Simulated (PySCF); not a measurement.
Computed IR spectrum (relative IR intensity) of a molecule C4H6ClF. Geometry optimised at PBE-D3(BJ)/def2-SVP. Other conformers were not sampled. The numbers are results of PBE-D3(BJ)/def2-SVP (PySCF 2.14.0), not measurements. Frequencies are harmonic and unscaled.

Lines under 2 % of the strongest are left out, and lines within 2 cm⁻¹ are merged.

ν (cm⁻¹): 79 (vw), 216 (vw), 404 (w), 570 (w), 690 (w), 717 (m), 818 (w), 856 (s), 901 (m), 1028 (m), 1074 (vs), 1089 (m), 1290 (w), 1304 (vw), 1333 (m), 1337 (w), 1407 (w), 1417 (vw), 1664 (s), 2951 (m), 2989 (w), 3088 (w), 3097 (w) (against the strongest line: vs over 80 %, s over 45 %, m over 15 %, w over 4 %, vw less)

Task: Identify the compound among the candidates.
A) C[C@]1(F)C[C@H]1Cl
B) C=C(Cl)[C@H](C)F
C) FC1(CCl)CC1
D) C=CC[C@H](F)Cl

Result: B, C=C(Cl)[C@H](C)F
